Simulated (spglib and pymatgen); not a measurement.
```cif
data_C2
_chemical_formula_sum 'C2'
_space_group_name_H-M_alt 'P6/mmm'
_space_group_IT_number 191
_space_group_name_Hall '-P 6 2'
_cell_length_a 2.46803
_cell_length_b 2.46803
_cell_length_c 19.99829
_cell_angle_alpha 90.000
_cell_angle_beta 90.000
_cell_angle_gamma 120.000
loop_
_atom_site_label
_atom_site_type_symbol
_atom_site_symmetry_multiplicity
_atom_site_Wyckoff_symbol
_atom_site_fract_x
_atom_site_fract_y
_atom_site_fract_z
_atom_site_occupancy
C1 C 2 c 0.33333 0.66667 0.00000 1
```

Question: How many optical modes are there at Γ, of which symmetry, and which show in IR and Raman spectra?

Answer: Point group 6/mmm, 2 atoms in the primitive cell, 6 modes. Γ = B1g + E2g + A2u + E1u. Acoustic: A2u + E1u. IR active: none. Raman active: E2g. Silent: B1g. (Labels as in phonopy's character tables, standard setting.)

Structure: Materials Project mp-1040425, relaxed with DFT. By spglib and pymatgen, symprec 0.01 Å.
